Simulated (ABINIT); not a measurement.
**A self-consistent single point of Mg (P6_3/mmc, 2 atoms in the cell) with ABINIT**

Level of theory: PBE, norm-conserving pseudopotentials (PseudoDojo nc-sr-05 PBE standard) (plane waves; ABINIT).

Input as run:

```
# Mg, PseudoDojo nc-sr-05 PBE standard
pp_dirpath "./"
pseudos "Mg.upf"
acell 3*1.0
rprim
         3.1058026022   -5.3794079053    0.0000000000
         3.1058026022    5.3794079053    0.0000000000
         0.0000000000    0.0000000000   10.0817644639
natom 2
ntypat 1
znucl 12
typat 1 1
xcart
         3.1058026022    1.7931359684    2.5204411160
         3.1058026022   -1.7931359684    7.5613233479
ecut 42
occopt 3
tsmear 0.1 eV
nband 15
kptopt 1
ngkpt 12 12 6
nshiftk 1
shiftk 0 0 0
nstep 100
tolvrs 1.0e-12
prtwf 0
prtden 0
enunit 1
```

Output (repeated stretches shortened):

```
 Symmetries : space group P6_3/m m c (#194); Bravais hP (primitive hexag.)

 -outvars: echo values of preprocessed input variables --------
            acell      1.0000000000E+00  1.0000000000E+00  1.0000000000E+00 Bohr
             ecut      4.20000000E+01 Hartree
           enunit           1
              ixc     -101130
         kptrlatt       12    0    0      0   12    0      0    0    6
          kptrlen      6.04905868E+01
            natom           2
            nband          15
            ngfft          40      40      60
             nkpt          76
            nstep         100
             nsym          24
           ntypat           1
           occopt           3
            rprim      3.1058026022E+00 -5.3794079053E+00  0.0000000000E+00
                       3.1058026022E+00  5.3794079053E+00  0.0000000000E+00
                       0.0000000000E+00  0.0000000000E+00  1.0081764464E+01
          spgroup         194
           tolvrs      1.00000000E-12
           tsmear      3.67493254E-03 Hartree
            typat      1  1
             xred      3.3333333333E-01  6.6666666667E-01  2.5000000000E-01
                       6.6666666667E-01  3.3333333333E-01  7.5000000000E-01
            znucl       12.00000

== DATASET  1 ==================================================================

 Real(R)+Recip(G) space primitive vectors, cartesian coordinates (Bohr,Bohr^-1):
 R(1)=  3.1058026 -5.3794079  0.0000000  G(1)=  0.1609890 -0.0929470  0.0000000
 R(2)=  3.1058026  5.3794079  0.0000000  G(2)=  0.1609890  0.0929470  0.0000000
 R(3)=  0.0000000  0.0000000 10.0817645  G(3)=  0.0000000  0.0000000  0.0991890
 Unit cell volume ucvol=  3.3687972E+02 bohr^3
 Angles (23,13,12)=  9.00000000E+01  9.00000000E+01  1.20000000E+02 degrees

 getcut: wavevector=  0.0000  0.0000  0.0000  ngfft=  40  40  60
         ecut(hartree)=     42.000   => boxcut(ratio)=   2.03998

12 -101130 1 -1 1510                          pspcod,pspxc,lmax,lloc,mmax
     nproj     2     2

   3.69138192E+02                                ecore*ucvol(ha*bohr**3)

_setup2: Arith. and geom. avg. npw (full set) are    4379.274    4379.258

--- !BeginCycle
solver: {iscf: 7, nstep: 100, nline: 4, wfoptalg: 0, }
tolerances: {tolvrs: 1.00E-12, }
...

     iter   Etot(hartree)      deltaE(h)  residm     vres2
 ETOT  1  -118.72914822294    -1.187E+02 3.883E-01 5.348E+00
 ETOT  2  -118.79167988911    -6.253E-02 7.593E-03 1.776E+00
 ETOT  3  -118.79200158852    -3.217E-04 9.411E-04 3.397E-02
 ETOT  4  -118.79201570936    -1.412E-05 1.274E-04 2.770E-03
 ETOT  5  -118.79201591615    -2.068E-07 1.269E-04 2.851E-05
 ETOT  6  -118.79201591801    -1.858E-09 1.299E-04 2.396E-07
 ETOT  7  -118.79201591802    -1.096E-11 1.564E-04 4.372E-09
 ETOT  8  -118.79201591802    -1.677E-12 1.222E-04 8.994E-11
 ETOT  9  -118.79201591802    -3.169E-12 1.129E-04 1.580E-12
 ETOT 10  -118.79201591802    -1.918E-12 6.701E-05 4.577E-15

 At SCF step   10       vres2   =  4.58E-15 < tolvrs=  1.00E-12 =>converged.

 Cartesian components of stress tensor (hartree/bohr^3)
  sigma(1 1)=  8.02484431E-05  sigma(3 2)=  0.00000000E+00
  sigma(2 2)=  8.02484431E-05  sigma(3 1)=  0.00000000E+00
  sigma(3 3)=  9.70275161E-05  sigma(2 1)=  0.00000000E+00

 ----iterations are completed or convergence reached----

 reduced coordinates (array xred) for    2 atoms
       0.333333333333      0.666666666667      0.250000000000
       0.666666666667      0.333333333333      0.750000000000
 cartesian forces (eV/Angstrom) at end:
    1     -0.00000000000000    -0.00000000000000    -0.00000000000000
    2      0.00000000000000     0.00000000000000    -0.00000000000000
 frms,max,avg= 1.7654866E-29 2.5135886E-29   0.000E+00  0.000E+00  0.000E+00 e/A
 length scales=  1.000000000000  1.000000000000  1.000000000000 bohr
              =  0.529177208590  0.529177208590  0.529177208590 angstroms
 Fermi (or HOMO) energy (eV) =   3.43903   Average Vxc (eV)=  -8.46331
 Eigenvalues (   eV  ) for nkpt=  76  k points:
 kpt#   1, nband= 15, wtk=  0.00116, kpt=  0.0000  0.0000  0.0000 (reduced coord)
 -72.71139  -72.70948  -39.49148  -39.46995  -39.46995  -39.46851  -39.46642  -39.46642
  -3.13048    1.90929    2.20817   13.87888   13.87888   13.95961   13.95961
 prteigrs : prtvol=0 or 1, do not print more k-points.

--- !EnergyTerms
comment             : Components of total free energy in Hartree
kinetic             :  6.77673983025390E+01
hartree             :  4.43387253274655E+01
xc                  : -1.58086552445190E+01
Ewald energy        : -5.22962623345867E+01
psp_core            :  1.09575664161153E+00
local_psp           : -1.27816100791845E+02
non_local_psp       : -3.60718388192932E+01
internal            : -1.18790976918627E+02
'-kT*entropy'       : -1.03899939544315E-03
total_energy        : -1.18792015918023E+02
total_energy_eV     : -3.23249514464855E+03
band_energy         : -2.79715884307564E+01
...

-Cartesian components of stress tensor (GPa)         [Pressure= -2.5255E+00 GPa]
- sigma(1 1)=  2.36099031E+00  sigma(3 2)=  0.00000000E+00
- sigma(2 2)=  2.36099031E+00  sigma(3 1)=  0.00000000E+00
- sigma(3 3)=  2.85464760E+00  sigma(2 1)=  0.00000000E+00

 Calculation completed.
```

The run converged in 10 iterations.

The starting cell has typed, rounded lattice constants, without a prior relaxation at this level. Its lattice was rescaled by a random factor within 2.5 % of one.

Cost on one core of a shared machine: roughly 3 min.
